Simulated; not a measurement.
# Functionals side by side, with their cost (level): Ba₂SrI₆ (P-62m, 9 atoms in the cell)

Cell: a = 9.0703 Å, b = 9.0703 Å, c = 4.9511 Å, α = 90.00°, β = 90.00°, γ = 120.00°.

Program: an electronic-structure code, default PAW files made with PBE; each row names its functional.

Base settings: basis.ecutwfc = 30.9 Ry; kpoints.mp_grid.grid = 2 2 2; hamiltonian.xc = hse06; hamiltonian.pseudopotentials = {kind: paw} (the program's default PAW files); scf.occupations.method = gaussian; scf.occupations.width = 0.0007 Ry.

Differences are taken from HSE06, a reference of convenience: it is no measurement, and no ranking of the functionals follows.

Core times come from one kind of shared machine and are given to one figure; runs under 30 s give none.

The starting cell comes from a database of computed structures (which also holds hypothetical and non-ambient phases and stackings), without a prior relaxation at this level. Its lattice was rescaled by a random factor within 2.5 % of one. Spin-orbit coupling is off. The program's pressure includes its estimate of the finite-basis (Pulay) stress.

```
level   gap on the mesh less reference (eV)  pressure less reference (GPa)  core time / reference (rough)
------  -----------------------------------  -----------------------------  -----------------------------
PBEsol                               -0.993                          -1.55                              –
PBE0                                  0.691                          -0.03                            0.9
HSE06                                 0.000                           0.00                              1
```

PBEsol ran in under 30 s, against roughly 300 s for HSE06.

Keys are those of the program.
